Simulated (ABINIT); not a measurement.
Several settings converged on Ru (P-3m1, 2 atoms in the cell)

```
Ru
1.0
    1.35093    -2.33989     0.00000
    1.35093     2.33989     0.00000
    0.00000     0.00000     4.26716
Ru
2
Direct
  0.33333   0.66667   0.26172
  0.66667   0.33333   0.75000
```

Base method: PBE, PAW (JTH v2.0 PBE PAW) (plane waves; ABINIT).

Base settings: pseudos = [Ru.GGA_PBE-JTH.xml]; ecut = 20 Ha; pawecutdg = 40 Ha; ixc = 11; occopt = 3; tsmear = 0.00367493 Ha; ngkpt = 5 5 3; nshiftk = 1; shiftk = 0 0 0; potentials = JTH v2.0 PBE PAW.

The count of work is k-points × plane waves × bands × iterations; it is no time. 

**The cutoff for other potential files**

Level: DFT, PBE, plane waves, norm-conserving pseudopotentials (PseudoDojo nc-sr-05 PBE standard).

In this ladder: pseudos = [Ru.upf]; pawecutdg = default; potentials = PseudoDojo nc-sr-05 PBE standard.

The second cell is the first with its lattice scaled by 0.98.

The mesh stays at the base's, so the ladder's end is converged at best in this setting alone.

Only quantities that move along the ladder and can be compared are tabulated.

| ecut | free energy less the last step's (meV/atom) | energy of the compressed cell less the first (meV/atom) | pressure (GPa) | largest difference of a force vector from the last step's (eV/Å) | count of work / last |
|---|---|---|---|---|---|
| 19 Ha | 5510.94 | 63.94 | -191.86 | 0.167 | 0.11 |
| 23 Ha | 1950.28 | 100.70 | -90.28 | 0.081 | 0.15 |
| 29 Ha | 307.60 | 91.04 | -17.54 | 0.008 | 0.20 |
| 36 Ha | 16.90 | 90.34 | 4.73 | 0.002 | 0.28 |
| 42 Ha | 1.69 | 90.39 | 6.99 | 0.000 | 0.36 |
| 50 Ha | 1.08 | 90.39 | 7.02 | 0.000 | 0.46 |
| 63 Ha | 0.51 | 90.38 | 7.04 | 0.000 | 0.72 |
| 84 Ha | 0.00 | 90.37 | 7.04 | 0.000 | 1.0 |

Coarsest ecut that holds the forces within 0.02 eV/Å of the last step, with all finer ones: 29 Ha, at 0.20 of the last step's count of work; the step before is off by 0.081 eV/Å.

Coarsest ecut that holds the pressure within 0.2 GPa of the last step, with all finer ones: 42 Ha, at 0.36 of the last step's count of work; the step before is off by 2.3 GPa.

Coarsest ecut that holds the free energy within 5 meV/atom of the last step, with all finer ones: 42 Ha, at 0.36 of the last step's count of work; the step before is off by 17 meV/atom.

The energy difference between the two cells stays within 1 meV/atom of the last step's from 29 Ha on, the total only from 63 Ha on: much of the error is common to both cells and cancels.

At the lowest cutoff the pressure lies 199 GPa under the last step's, the usual sign of Pulay stress in an incomplete plane-wave basis.

**The density cutoff**

The second cell is the first with its lattice scaled by 0.98.

The mesh stays at the base's, so the ladder's end is converged at best in this setting alone.

Only quantities that move along the ladder and can be compared are tabulated.

These are the values that this program gave, and no reference: the one-centre exchange-correlation terms come from a truncated expansion.

| pawecutdg | energy of the compressed cell less the first (meV/atom) | pressure (GPa) |
|---|---|---|
| 20 Ha | 85.48 | 6.38 |
| 25 Ha | 85.48 | 6.43 |
| 30 Ha | 85.42 | 6.14 |
| 40 Ha | 86.09 | 6.30 |
| 50 Ha | 85.69 | 6.24 |
| 80 Ha | 85.71 | 6.26 |

Coarsest pawecutdg that holds the energy of the compressed cell less the first within 0.2 meV/atom of the last step, with all finer ones: 50 Ha; the step before is off by 0.38 meV/atom.

Coarsest pawecutdg that holds the pressure within 0.1 GPa of the last step, with all finer ones: 40 Ha; the step before is off by 0.12 GPa.

**The relaxed cell against the cutoff**

On Ru (P6_3/mmc, 2 atoms in the cell): atoms on their sites.

In this ladder: kptopt = 1; toldfe = default; tolvrs = 1e-11; ionmov = 2; ntime = 40; tolmxf = 0.0001 Ha/bohr; optcell = 2; dilatmx = 1.08; ecutsm = 0.5 Ha. Moved along: pawecutdg.

The mesh stays at the base's, so the ladder's end is converged at best in this setting alone.

Only quantities that move along the ladder and can be compared are tabulated.

These are the values that this program gave, and no reference: the one-centre exchange-correlation terms come from a truncated expansion.

| ecut | relaxed volume (Å³/atom) | relaxation steps |
|---|---|---|
| 10 Ha | 13.630 | 5 |
| 12 Ha | 13.742 | 5 |
| 14 Ha | 13.730 | 5 |
| 17 Ha | 13.730 | 5 |
| 20 Ha | 13.727 | 5 |
| 24 Ha | 13.726 | 5 |
| 30 Ha | 13.727 | 5 |
| 40 Ha | 13.726 | 5 |

Coarsest ecut that holds the relaxed volume within 0.069 Å³/atom of the last step, with all finer ones: 12 Ha; the step before is off by 0.096 Å³/atom.

At the lowest cutoff the cell relaxes to a volume 0.7 % smaller than at the highest.

On the base run: the starting cell has typed, rounded lattice constants, without a prior relaxation at this level. Its lattice was rescaled by up to half a per cent. One atom was moved a little off its site on purpose. Spin polarisation is off. Without a gap this mesh is coarse (it stands for a supercell whose shortest vector is 13 Å).
